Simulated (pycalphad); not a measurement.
Source of the numbers: pycalphad with the COST 507 light-alloy database (1999); pressure 1 atm. The data set is of 1999 and partly superseded. Amounts are mole fractions of atoms.

Task: Give the equilibrium state of Mg-9.25Al-0.68Cu (at.%) at 675 K.

Result: HCP_A3, fraction 0.964, with 8.0 Al, <0.01 Cu at.%; QPHASE, fraction 0.036, with 43.8 Al, 18.8 Cu at.%.

Task: Give the equilibrium state of Mg-9.25Al-0.68Cu (at.%) at 425 K.

Result: 
```
T = 425.00 K, P = 101325 Pa, N = 1 mol of atoms
G = -15344 J/mol, H = 2576 J/mol, S = 42.16 J/(mol K)  (SER reference)
chemical potentials (J/mol): Mg -14547, Al -18795, Cu -73954
phase             fraction      x(Mg)      x(Al)      x(Cu)
HCP_A3              0.8250     0.9827     0.0173   1.02e-10
ALMG_GAMMA          0.1073     0.5862     0.4138       none
TAU                 0.0677     0.3998     0.4997     0.1004
```

Database names, with the compositions (at.%) that they take in these runs: QPHASE: Al 44 Mg 37 Cu 19; TAU: Al 48-50 Mg 40-42 Cu 10; ALMG_GAMMA: Mg 59 Al 41. HCP_A3 is hcp. An entry "none" or "no" means that the model of the phase leaves that element out.
